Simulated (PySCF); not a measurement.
Gas-phase reaction: P4 + 4 HPO3 = 4 HPO2 + 4 PO

Computed with PySCF and rigid-rotor harmonic-oscillator thermochemistry at 1 bar. † marks an energy on the PBE0/def2-TZVP geometry and frequencies; other levels use their own. MP2 freezes the core. 6-31G* has spherical d functions here. Open shells (unrestricted): PO (multiplicity 2); the rest are closed-shell singlets. Spin-orbit splitting is ignored; it lowers the true energy and changes the entropy of PO. B3LYP is the form with VWN-RPA correlation. HPO3, HPO2: computed as isolated molecules; such fragments, hydroxides, amides, oligomers or adducts are transient or little studied in the gas. MP2 isn't extrapolated to the basis-set limit.

```
level              ΔH°(298 K), kJ
-----------------  --------------
B3LYP/def2-TZVP†                ?
HF/6-31G*                     475
HF/def2-TZVP†                 575
MP2/def2-TZVPP†               874
PBE/def2-TZVP†                802
PBE0/def2-SVP†                  ?
r2SCAN/def2-TZVP†               ?
LDA/def2-TZVP†                  ?
```

Q: Fill in the missing entries.

A: 
- B3LYP/def2-TZVP†, ΔH°(298 K), kJ: 658
- PBE0/def2-SVP†, ΔH°(298 K), kJ: 770
- r2SCAN/def2-TZVP†, ΔH°(298 K), kJ: 887
- LDA/def2-TZVP†, ΔH°(298 K), kJ: 1000
